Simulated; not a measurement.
# Na2H2SO (built on the sites of a database entry of NaHO): a soft mode frozen in, part 3 of 3

Wanted: the energy along a soft mode of Na2H2SO (built on the sites of a database entry of NaHO) and the structure at the end.

DFT PBEsol, scalar-relativistic, plane waves, PAW.

So far. Step 4 (The mode frozen in, largest atomic shift 0.32 Å): The run ends at a pressure of -1.12 GPa, with forces up to 0.81 eV/Å. Step 5 (Energy along the mode, all amplitudes (two of the runs …): The lowest of the steps tried is at 0.32 Å, 3.24 meV/atom below the parent; the bottom of the well need not coincide with a step.

The structure was built from a prototype and need not be the compound's stable phase.

## Step 7: The new phase in its own primitive cell

The relaxed structure is symmetrised, reduced to its primitive cell and relaxed tightly, as its phonons need.

The input, input.yaml:

```yaml
crystal:
  lattice:
    - [4.9087626193, -1.996001803, 0.0]
    - [4.9087626193, 1.996001803, 0.0]
    - [-0.0160857835, 0.0, 4.2813518096]
  atoms:
    - { symbol: Na, position: [0.3345968668, 0.3345968668, 0.3046649124] }
    - { symbol: Na, position: [0.6094562323, 0.6094562323, 0.7678080014] }
    - { symbol: H, position: [0.0371182347, 0.0371182347, 0.1448849519] }
    - { symbol: H, position: [0.0283128414, 0.0283128414, 0.5059344102] }
    - { symbol: S, position: [0.8885169596, 0.8885169596, 0.8221726563] }
    - { symbol: O, position: [0.1019988651, 0.1019988651, 0.3332646623] }
kpoints:
  mp_grid: { grid: [6, 6, 6] }
hamiltonian:
  xc: pbesol
scf:
  occupations: { method: fixed }
output:
  forces: true
  stress: true
  eigenvalues: true
relax:
  adjacent_minimum: "off"
  f_tol: 0.001
  max_steps: 60
  cell: { stress_tol: 0.01 }
```

Command:

```console
$ dft run input.yaml --threads 8 --pin off --max-ram 14336MiB --backend cpu --events-out ev --progress --plain --runs-dir out
```

Numbers of over 12 decimals in the logs are rounded to 6 here.

Log:

```text
[...]
Crystal: 6 atoms, lattice volume = 83.897 Å³
Basis set: ecut = 420 eV, 1637 PW (Γ), exchange–correlation on 72×72×60 points (8 copies of the dense FFT grid, shifted against one another)
Bands: 22, of which v1, the nominal top of the filled ones, is band 16 counted from 1 (15 counted from 0)
Symmetry: 2 space group operations
[...]
k-points: 68 of 216 (time reversal used)
[...]
- [4.908220, -1.996494, -9.37000702100042e-7]
    - [4.908220, 1.996494, -9.37000702100042e-7]
    - [-0.016085, 0, 4.281710]
  atoms:
    - { symbol: Na, position: [0.334625, 0.334625, 0.304644] }
    - { symbol: Na, position: [0.609431, 0.609431, 0.767740] }
    - { symbol: H, position: [0.037113, 0.037113, 0.144928] }
    - { symbol: H, position: [0.028310, 0.028310, 0.505941] }
    - { symbol: S, position: [0.888516, 0.888516, 0.822189] }
    - { symbol: O, position: [0.102004, 0.102004, 0.333287] }
[key lines of the parts left out:]
SCF converged after 7 iterations
Free energy (F): -4432.516670 eV
Fermi energy:    2.943662 eV
P = ⅓ Tr σ = 0.0002 GPa (0.002 kbar)
```

The job ended after 6.5 s (8 threads of Arm Neoverse V1, shared host; peak memory 0.58 GiB; 49 s of CPU time).

Little changed from the start: no atom moved by 0.005 Å and no cell edge by 0.1 %.

This step gave:

- pressure: 2.09e-4 GPa
- gap on the k-mesh: 2.132 eV
- volume per atom: 13.99 Å³
- direct gap on mesh: 2.199 eV

The largest force component left is 0.96 meV/Å and the pressure is 0.000 GPa, within the tolerances set. The cell now holds 13.99 Å³/atom.

## Step 8: Modes of the new phase

A relaxed structure may still be a saddle point, so its zone-centre modes are computed. The response to a homogeneous field gives the Born charges and the dielectric tensor.

The input, input.yaml:

```yaml
crystal:
  lattice:
    - [4.9082199576, -1.9964943197, -9.37e-07]
    - [4.9082199576, 1.9964943197, -9.37e-07]
    - [-0.0160848225, 0.0, 4.2817104709]
  atoms:
    - { symbol: Na, position: [0.3346249623, 0.3346249623, 0.3046438516] }
    - { symbol: Na, position: [0.6094309543, 0.6094309543, 0.7677403342] }
    - { symbol: H, position: [0.0371132862, 0.0371132862, 0.1449276696] }
    - { symbol: H, position: [0.0283104801, 0.0283104801, 0.5059412668] }
    - { symbol: S, position: [0.8885162209, 0.8885162209, 0.822189209] }
    - { symbol: O, position: [0.1020040961, 0.1020040961, 0.3332872632] }
kpoints:
  mp_grid: { grid: [6, 6, 6] }
hamiltonian:
  xc: pbesol
scf:
  occupations: { method: fixed }
output:
  eigenvalues: true
phonons:
  method: dfpt
  dielectric: true
  rigid_motions: translations
```

Log:

```text
[...]
Crystal: 6 atoms, lattice volume = 83.915 Å³
Basis set: ecut = 420 eV, 1641 PW (Γ), exchange–correlation on 72×72×60 points (8 copies of the dense FFT grid, shifted against one another)
Bands: 22, of which v1, the nominal top of the filled ones, is band 16 counted from 1 (15 counted from 0)
Symmetry: 2 space group operations
k-points: 112 of 216 (irreducible under 1 space group operation, time reversal used)
[...]
SCF iter   1: F=—  HF=-4432.524688 eV  |F-HF|=—  |Δ(HF+E_count)|=         —  Δρ=5.50e-3  dr2=2.87e-2  ethr=1.77e-3  ⟨swp⟩=5.0  Hψ=10214  notcnv=0  defer=446
[...]
SCF iter  10: F=-4432.516670 eV  HF=-4432.516670 eV  |F-HF|=1.82e-12  |Δ(HF+E_count)|=  9.46e-11  Δρ=8.92e-8  dr2=1.14e-11  ethr=1.00e-12  ⟨swp⟩=11.8  Hψ=13999  notcnv=0
SCF 1 converged in 10 iterations: F = -4432.516670 eV  dr2 = 1.14e-11
[...]
NSCF: frozen V_eff on 3 k-points
DFPT response loops at Γ: preconditioner auto → Resta (q_TF=auto, 2.323 Å⁻¹)  ε∞=5.3 (no band partly filled); β = 1.00, the filter's whole step (`scf.mixing.beta` (0.50) is not read by the response loops at its default; to damp them type it under 1.00, their step now; it binds the ground state too); Broyden in place of MSR1
── the response to a field inside a basis, on 8×8×8 k-points: an SCF that follows is theirs, and a resumed run solves both again ──
Bands: 17, of which v1, the nominal top of the filled ones, is band 16 counted from 1 (15 counted from 0)
k-points: 144 of 512 (time reversal used)
[...]
Eigensolver: Dense (144 Hₖ)
SCF iter   1: F=—  HF=-4432.516406 eV  |F-HF|=—  |Δ(HF+E_count)|=         —  Δρ=3.41e-4  dr2=1.71e-5  ethr=1.00e-1
[...]
SCF iter   4: F=-4432.516413 eV  HF=-4432.516413 eV  |F-HF|=1.04e-9  |Δ(HF+E_count)|=   7.17e-8  Δρ=3.31e-6  dr2=9.54e-9  ethr=2.10e-9
SCF 1 converged in 4 iterations: F = -4432.516413 eV  dr2 = 9.54e-9
[...]
WARN: field response: ε∞ stands inside a basis, on 8×8×8 points; the force constants stand on the 6×6×6 k-mesh, whose period is 13.05 times the interband length at k = (0.0000, 0.0000, 0.0000), direct gap 2.199 eV, under 14: take them and everything formed from them as unconverged, and compare with a denser kpoints.mp_grid
SCF converged after 10 iterations
Free energy (F): -4432.516670 eV
[...]
Internal energy: -4432.516670 eV  (E = F + TS)
E sigma→0 (E₀):  -4432.516670 eV
Fermi energy:    2.943662 eV
[...]
--- Band table (eV; the first three rows and the last of 112) ---
  k-point 0: bands = [... 12 lower, -0.1968, 1.7169, 2.3533, 2.8761, 5.0756, 7.8007, 9.2825, 10.1204, ... 2 higher]
  k-point 1: bands = [... 12 lower, -0.1867, 1.7391, 1.8730, 2.8907, 5.6155, 8.0539, 9.2807, 10.2872, ... 2 higher]
  k-point 2: bands = [... 12 lower, -0.1666, 1.1723, 1.7854, 2.9204, 6.5306, 8.5380, 9.4946, 9.7772, ... 2 higher]
  k-point 111: bands = [... 12 lower, -0.1600, 1.5558, 1.7496, 2.9055, 6.7081, 8.7435, 9.3374, 10.0020, ... 2 higher]
--- Phonons (Γ-DFPT): 18 representative perturbations + reference, on 112 of 216 k-points (Σ response iterations 66) ---
  k mesh reduced under 1 symmetry operation, with k and −k counted as one. Each operation leaves every solved perturbation unchanged. A smaller set is not considered because the run solves the response to a homogeneous field
  ASR residual: 6.607e-4 → 0.000e0 eV/Å²; symmetrization residual: 2.137e-6 eV/Å²
  ASR residual per site (eV/Å²): 6.61e-4 2.79e-5 4.20e-5 5.28e-5 2.54e-5 4.05e-4
[...]
ε∞ (high-frequency dielectric tensor):
        3.193674     0.000000    -0.011277
        0.000000     3.236767    -0.000000
       -0.011277    -0.000000     3.517844
  softest optical mode at Γ: -45.36 cm⁻¹; the repairs (sum rule, projections) moved no ω² at Γ by more than (5.21 cm⁻¹)²
  Born effective charges Z* (e; rows j = field, columns β = displacement):
    site 0:
         0.88992    0.00000   -0.00589
         0.00000    1.16409   -0.00000
        -0.00653   -0.00000    1.21077
    site 1:
         1.24823   -0.00000    0.00049
        -0.00000    1.09836   -0.00000
        -0.00700   -0.00000    0.91354
    site 2:
         0.69564   -0.00000    0.77411
        -0.00000    0.09746   -0.00000
         0.88461   -0.00000    1.25660
    site 3:
         0.79642    0.00000   -0.83145
         0.00000    0.08431   -0.00000
        -1.02021   -0.00000    1.26724
    site 4:
        -1.77475   -0.00000    0.03096
        -0.00000   -1.72721    0.00000
         0.00991    0.00000   -2.03405
    site 5:
        -1.85547    0.00000    0.03178
        -0.00000   -0.71701    0.00000
         0.13921    0.00000   -2.61410
  Z* charge neutrality: 1.995e-3 e pre-enforcement
  solved inside a basis spanned on kpoints, on 8×8×8 k-points, its susceptibility summed on 10×10×10: ε∞ is read to err by 1.1e-2, Z* by 2.0e-2 e (field_mesh: kpoints solves on kpoints); Z* is corrected for what the basis lacks
  optical modes at Γ without the LO–TO term, one row a degenerate level:
      ω (cm⁻¹)  modes    IR ((D/Å)²/amu)
        -45.36      1             0.0530
         44.57      1             2.2197
        125.88      1             0.0116
        136.19      1             1.6206
        145.35      1             5.2063
        190.80      1             0.8748
        216.80      1             3.8852
        275.48      1             2.0448
        366.17      1             0.1529
        713.93      1             0.3993
        803.46      1             0.0855
        957.50      1             0.4823
       1588.39      1             1.7125
       2463.41      1           120.7125
       2759.69      1            60.8967
  optical modes at Γ + LO–TO along q̂ = [1.0000, 0.0000, 0.0000]:
      ω (cm⁻¹)  modes    IR ((D/Å)²/amu)
        -45.36      1             0.0530
         45.32      1             2.2211
        125.88      1             0.0116
        136.39      1             1.5888
[...]
optical modes at Γ + LO–TO along q̂ = [0.0000, 1.0000, 0.0000]:
      ω (cm⁻¹)  modes    IR ((D/Å)²/amu)
[...]
optical modes at Γ + LO–TO along q̂ = [0.0000, 0.0000, 1.0000]:
      ω (cm⁻¹)  modes    IR ((D/Å)²/amu)
[...]
145.35      1             5.2063
        175.56      1             1.3104
        191.34      1             0.9127
        216.83      1             3.9100
        305.84      1             2.6928
        366.98      1             0.2142
        715.25      1             0.3606
        803.46      1             0.0855
        957.50      1             0.4823
       1588.64      1             1.6881
       2609.76      1           109.1148
       2787.73      1            74.0120
```

Run time: 83 s. Hardware: 8 threads; peak memory 1.1 GiB.

Numbers from this step:

| Item | Value |
| --- | --- |
| sum-rule residual before enforcement | 6.61e-4 eV/Å² |
| miss of the charge sum rule | 0.001995 e |
| estimated error of the dielectric tensor | 0.01051 |
| estimated error of the Born charges | 0.01957 e |
| point group | m |
| highest optical mode at the zone centre (no LO-TO term) | 2760 cm⁻¹ |
| lowest optical zone-centre mode | -45.36 cm⁻¹ |
| mean high-frequency dielectric constant | 3.316 |
| largest Born charge (third of the trace) | -1.845 e |
| top of the zone-centre spectrum with the field | 2834 cm⁻¹ |

Without the LO-TO term. Patterns of degenerate modes are one choice out of their space. The modes at Γ (shares of kinetic energy by element, %) (negative means imaginary):

```
mode  frequency (cm⁻¹)  symmetry  Na %  H %  S %  O %
   1             -45.4       A''     3    2   21   74
   2               0.0  acoustic    48    2   33   17
   3               0.0  acoustic    48    2   33   17
   4               0.0  acoustic    48    2   33   17
   5              44.6        A'    65    2   15   18
   6             125.9       A''    99    0    0    1
   7             136.2        A'    86    1    8    5
   8             145.3       A''    50    0   45    5
   9             190.8        A'    90    1    2    7
  10             216.8        A'    55    0   42    3
  11             275.5        A'     2    5   42   50
  12             366.2        A'     6    7   24   63
  13             713.9        A'     0   98    0    1
  14             803.5       A''     0   99    0    0
  15             957.5       A''     0   97    0    3
  16            1588.4        A'     0   94    0    6
  17            2463.4        A'     0   92    0    8
  18            2759.7        A'     0   95    0    5
```

Displacements in mode 1 (-45.4 cm⁻¹), the largest set to 1:
```
Na1  0.00 -0.15  0.00
Na2  0.00 -0.05  0.00
H3   0.00  0.47  0.00
H4   0.00  0.34  0.00
S5   0.00 -0.38  0.00
O6   0.00  1.00  0.00
```

Displacements in mode 13 (713.9 cm⁻¹), the largest set to 1:
```
Na1  0.00  0.00  0.00
Na2  0.00  0.00  0.02
H3   1.00  0.00 -0.68
H4  -0.88  0.00 -0.77
S5   0.00  0.00  0.01
O6  -0.01  0.00  0.05
```

Optical modes at the zone centre, without and with the macroscopic field of the longitudinal modes; each column is sorted by frequency, so a row need not hold one and the same mode. Modes with and without the field, by row:

```
rank among optical modes  no field (cm⁻¹)  q along (1, 0, 0) (cm⁻¹)  q along (0, 1, 0) (cm⁻¹)  q along (0, 0, 1) (cm⁻¹)
                       1            -45.4                     -45.4                     -43.7                     -45.4
                       2             44.6                      45.3                      44.6                      91.3
                       3            125.9                     125.9                     125.9                     125.9
                       4            136.2                     136.4                     136.2                     145.3
                       5            145.3                     145.3                     190.8                     175.6
                       6            190.8                     194.8                     216.8                     191.3
                       7            216.8                     274.5                     249.2                     216.8
                       8            275.5                     284.7                     275.5                     305.8
                       9            366.2                     367.8                     366.2                       367
                      10            713.9                     714.6                     713.9                     715.2
                      11            803.5                     803.5                     803.9                     803.5
                      12            957.5                     957.5                     959.6                     957.5
                      13             1588                      1592                      1588                      1589
                      14             2463                      2474                      2463                      2610
                      15             2760                      2834                      2760                      2788
```

Born charge (rows field, columns displacement) (e), principal values of the symmetric part by kind of site:

```
atom  atoms with these values    low  middle   high   mean
 Na1                        1   0.89    1.16   1.21   1.09
 Na2                        1   0.91    1.10   1.25   1.09
  H3                        1   0.10    0.10   1.85   0.68
  H4                        1   0.08    0.08   1.99   0.72
  S5                        1  -2.04   -1.77  -1.73  -1.85
  O6                        1  -2.62   -1.85  -0.72  -1.73
```

In full for H3:

```
0.70 0.00 0.77
0.00 0.10 0.00
0.88 0.00 1.26
```

High-frequency dielectric tensor:

```
 3.19  0.00 -0.01
 0.00  3.24  0.00
-0.01  0.00  3.52
```

Transverse modes; imaginary modes are left out. Infrared lines, with heights relative to the strongest:

```
position (cm⁻¹)  label  relative intensity
             45     A'                 1.8
            126    A''                 0.0
            136     A'                 1.3
            145    A''                 4.3
            191     A'                 0.7
            217     A'                 3.2
            276     A'                 1.7
            366     A'                 0.1
            714     A'                 0.3
            804    A''                 0.1
            958    A''                 0.4
           1588     A'                 1.4
           2463     A'                 100
           2760     A'                  50
```

Before it was imposed, the acoustic sum rule was missed by 6.6e-4 eV/Å² and the charge sum rule by 0.0020 e. Small misses are needed for a sound result but don't prove that mesh and cutoff are converged. The lowest optical mode is imaginary, 45.4i cm⁻¹, so the energy falls along it.

The log warns of the k mesh: “the force constants stand on the 6×6×6 k-mesh, whose period is 13.05 times the interband length at k = (0.0000, 0.0000, 0.0000), direct gap 2.199 eV, under 14: take them and everything formed from them as unconverged”.

## Step 9: Summary of results

```yaml
unstable_mode_of_the_parent: q = (0, 0, 0), 416i cm⁻¹
depth_at_the_lowest_point_sampled: 3.24 meV/atom
largest_atomic_shift_at_that_point: 0.32 Å
space_group_reached_within_0p01_a: Cm
energy_gained_over_the_parent_first_relaxation_on_the_mesh_of_the_frozen_mode: 101 meV/atom
volume_per_atom_phase_reached: 14.0 Å³
gap_on_the_k_mesh_phase_reached: 2.13 eV
lowest_optical_zone_centre_mode_phase_reached: -45.4 cm⁻¹
highest_optical_mode_at_the_zone_centre_no_lo_to_term_phase_reached: 2760 cm⁻¹
```

What this shows: Along this mode the structure falls into Cm, 101 meV/atom below the parent. At the parent's cell the well is 3.236 meV/atom deep on the steps tried, with its lowest point at a shift of 0.32 Å. Relaxing atoms and cell changes the gain by +97.55 meV/atom against the lowest step (energies at zero smearing). Most of the total comes from this relaxation. The new phase still has an imaginary mode at the zone centre of its cell, so it is a saddle point on the way to a lower structure. Of the 2 patterns followed to their end from this parent, this one ends 7.82 meV/atom above the lowest, Pm. Each path keeps the symmetry of its pattern, so a lower phase may lie along a pattern not tried. With the field response the log warns that the k mesh is coarse for the force constants too, so the frequencies may not be converged. The q mesh stands for a supercell only 7.5 Å across, so branches between the solved wavevectors are rough. The program warns that the interpolation holds no quadrupole term, so branches close to Γ can be off in this crystal. The starting cell was built on a prototype and not taken from a measurement, so the phase need not exist.

[Logs are printed without paths, hosts, clocks, repeated set-up lines and the standing remarks that a program may print on its own settings, such as how far it seeks lower states.]

[Hosts, paths, dates, database ids (printed as entryN), source tags and the programs' standing remarks are cut or masked in the printed files.]
